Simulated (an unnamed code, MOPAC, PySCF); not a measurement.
Molecule: SiF, net charge 0, doublet state. SMILES: [Si]F
Coordinates optimised at B3LYP-D3(BJ)/def2-TZVP (unnamed code):
```
Si
F 1 1.6188
```
Charge 0, spin multiplicity 2.

Quantity: vertical ionisation energy to the singlet, in eV. Terms: no spin-orbit coupling; 6-311+G** with 5d, 6d on Na to Ar in the unnamed code; each state is the SCF solution reached for its charge and spin; non-relativistic; six Cartesian d functions in 6-31G* and its kin unless marked 5d; UHF or UKS for open shells; frozen cores in correlated levels. CBS(X,Y): correlation extrapolated as X^-3; Hartree-Fock from the larger set. Ab initio and DFT rows: single points at B3LYP-D3(BJ) geometries (unnamed code). Semi-empirical rows: differences of heats of formation at the shared geometry for vertical values.

Coupled cluster (unnamed code) is a level with limits of its own, used here on species with T1 under 0.025 (0.045 for open shells) and stable references: CCSD(T)/CBS(aug-cc-pV(T+d)Z,aug-cc-pV(Q+d)Z).

Value to compare with, CCSD(T)/CBS(aug-cc-pV(T+d)Z,aug-cc-pV(Q+d)Z) (unnamed code): 7.50 eV.

```json
[
 {"level": "AM1", "program": "MOPAC", "vertical ionisation energy to the singlet (eV)": "7.10", "difference": "-0.40"},
 {"level": "B3LYP/3-21G", "program": "unnamed code", "vertical ionisation energy to the singlet (eV)": "7.41", "difference": "-0.09"},
 {"level": "B3LYP/6-31G*", "program": "unnamed code", "vertical ionisation energy to the singlet (eV)": "7.40", "difference": "-0.10"},
 {"level": "B3LYP/6-311+G**", "program": "unnamed code", "vertical ionisation energy to the singlet (eV)": "7.66", "difference": "0.16"},
 {"level": "M06-2X/6-31G* (5d)", "program": "PySCF", "vertical ionisation energy to the singlet (eV)": "7.28", "difference": "-0.22"},
 {"level": "MP2/6-31G*", "program": "unnamed code", "vertical ionisation energy to the singlet (eV)": "6.92", "difference": "-0.58"},
 {"level": "MP2/6-311+G**", "program": "unnamed code", "vertical ionisation energy to the singlet (eV)": "7.20", "difference": "-0.30"},
 {"level": "PBE/def2-TZVPD", "program": "unnamed code", "vertical ionisation energy to the singlet (eV)": "7.53", "difference": "0.03"},
 {"level": "PBE0/def2-TZVPD", "program": "unnamed code", "vertical ionisation energy to the singlet (eV)": "7.64", "difference": "0.14"},
 {"level": "wB97X-V/def2-TZVPD", "program": "unnamed code", "vertical ionisation energy to the singlet (eV)": "7.50", "difference": "0.00"}
]
```

Among the 7 habitual levels, MP2/6-31G* lies farthest from CCSD(T)/CBS(aug-cc-pV(T+d)Z,aug-cc-pV(Q+d)Z) (unnamed code) (-0.58 eV); 1 of 7 lie above it, and their mean absolute difference is 0.26 eV, the median 0.22. One case shows no general order.

The levels are drawn from those run, B3LYP/6-31G* more often than the rest, none by its result; runs whose electronic state is in doubt are left out.
